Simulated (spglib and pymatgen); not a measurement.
## CeBr3 in P6₃/m

Space group P6₃/m (No. 176); a = b = 8.0868 Å, c = 4.3995 Å, α = β = 90.00°, γ = 120.00°

| atom | site | symmetry | x | y | z |
|---|---|---|---|---|---|
| Ce | 2c | -6.. | 0.3333 | 0.6667 | 0.2500 |
| Br | 6h | m.. | 0.3883 | 0.3004 | 0.2500 |

### Question
Expand the sites to the full conventional cell.

### Answer
8 atoms, in fractional coordinates:

```csv
atom,x,y,z
Ce,0.3333,0.6667,0.2500
Ce,0.6667,0.3333,0.7500
Br,0.0879,0.3883,0.7500
Br,0.3004,0.9121,0.7500
Br,0.3883,0.3004,0.2500
Br,0.6117,0.6996,0.7500
Br,0.6996,0.0879,0.2500
Br,0.9121,0.6117,0.2500
```

Structure: Materials Project mp-569850, relaxed with DFT. Analysis: spglib and pymatgen, 0.01 Å.
